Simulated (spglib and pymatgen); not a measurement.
Space group P6₃/mmc (No. 194); a = b = 7.4832 Å, c = 18.1591 Å, α = β = 90.00°, γ = 120.00°

```tsv
atom	site	symmetry	x	y	z
Cs	4f	3m.	0.3333	0.6667	0.0833
Cs	2b	-6m2	0.0000	0.0000	0.2500
Fe	4f	3m.	0.6667	0.3333	0.1545
Cl	12k	.m.	0.3596	0.1798	0.0916
Cl	6h	mm2	0.5207	0.0414	0.2500
```

In the conventional cell, repeated periodically, the Cl atom at (0.5207, 0.0414, 0.2500) of the first cell is replaced by Sc; no atom relaxes.

### Question
What space group results, and how do the sites split?

### Answer
Orthorhombic, point group mm2 (order 4, from 24), Pearson symbol oS56. Geometry alone; nothing is said of energy. Sites in one of the equivalent settings:

Space group Amm2 (No. 38); a = 18.1591 Å, b = 7.4832 Å, c = 12.9613 Å, α = β = γ = 90.00°

```
atom  site  symmetry       x       y       z
----  ----  --------  ------  ------  ------
Cs      4c       .m.  0.8333  0.5000  0.8333
Cs      4c       .m.  0.6667  0.0000  0.6667
Cs      2a       mm2  0.0000  0.0000  0.0000
Cs      2b       mm2  0.5000  0.5000  0.5000
Fe      4c       .m.  0.0955  0.0000  0.6667
Fe      4c       .m.  0.4045  0.0000  0.3333
Cl      8f         1  0.1584  0.2697  0.0899
Cl      8f         1  0.3416  0.2303  0.4101
Cl      4c       .m.  0.1584  0.0000  0.8202
Cl      4c       .m.  0.3416  0.0000  0.1798
Cl      4e       m..  0.5000  0.2189  0.2604
Cl      4d       m..  0.0000  0.2811  0.2396
Sc      2a       mm2  0.0000  0.0000  0.5207
Cl      2b       mm2  0.5000  0.5000  0.9793
```

Structure: Materials Project mp-29575, relaxed with DFT. By spglib and pymatgen, symprec 0.01 Å.
